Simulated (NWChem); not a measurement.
System: C$_{2}$H$_{5}$NOSi; SMILES C1OC=N[SiH2]1

```xyz
10

C      0.9181     1.0532     0.0000
N      1.3356    -0.1496     0.0000
Si    -0.0814    -1.1934     0.0000
C     -1.2979     0.2988     0.0000
O     -0.3865     1.4423     0.0000
H      1.5684     1.9299     0.0000
H     -0.1763    -2.0535     1.2081
H     -0.1763    -2.0535    -1.2081
H     -1.9307     0.3900    -0.8876
H     -1.9307     0.3900     0.8876
```
Atoms are numbered in this order, from 1.

Program: NWChem. Pople sets run with spherical d functions. Geometry: optimised at B3LYP/6-31G* (spherical d). B3LYP is NWChem's, with the RPA form of VWN correlation. Level: B3LYP/6-31G* with SMD (1 M gas to 1 M solution), gas-phase geometry. Reactions with the solvent are ignored.

Task: What does the run give for solvent water? Quantities: solvation free energy (kcal/mol); cavity-dispersion-structure term (kcal/mol); dipole in solution (D).

Result: The solvation free energy (kcal/mol) comes out as -2.7, the cavity-dispersion-structure term (kcal/mol) is 3.1 and the dipole in solution (D) comes out as 2.56.
